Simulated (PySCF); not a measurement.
Gas-phase reaction: 2 GaH2Cl + 6 F → 2 GaF3 + Cl2 + 2 H2

Computed with PySCF and rigid-rotor harmonic-oscillator thermochemistry at 1 bar. † marks an energy on the PBE0/def2-TZVP geometry and frequencies; other levels use their own. MP2 and CCSD(T) freeze the core. 6-31G* has spherical d functions here. Open shells (unrestricted): F (multiplicity 2); the rest are closed-shell singlets. Spin-orbit splitting is ignored; it lowers the true energy and changes the entropy of F. B3LYP is the form with VWN-RPA correlation. Ga: all electrons, no relativistic terms. GaH2Cl: computed as isolated molecules; such fragments, hydroxides, amides, oligomers or adducts are transient or little studied in the gas. MP2 isn't extrapolated to the basis-set limit. CCSD(T) isn't extrapolated to the basis-set limit.

CCSD(T)/def2-SVP† gives ΔH°(298 K) = -1932 kJ.

Q: What do B3LYP/6-31G*, MP2/def2-TZVPP†, ωB97M-V/def2-TZVP† give?

A: B3LYP/6-31G*: -2041 kJ; MP2/def2-TZVPP†: -2228 kJ; ωB97M-V/def2-TZVP†: -2070 kJ. For scale, ΔH°(298 K) is -1932 kJ at this level, -2070 kJ at ωB97M-V/def2-TZVP†, and runs from -2539 to -1216 kJ over the 20 levels computed.
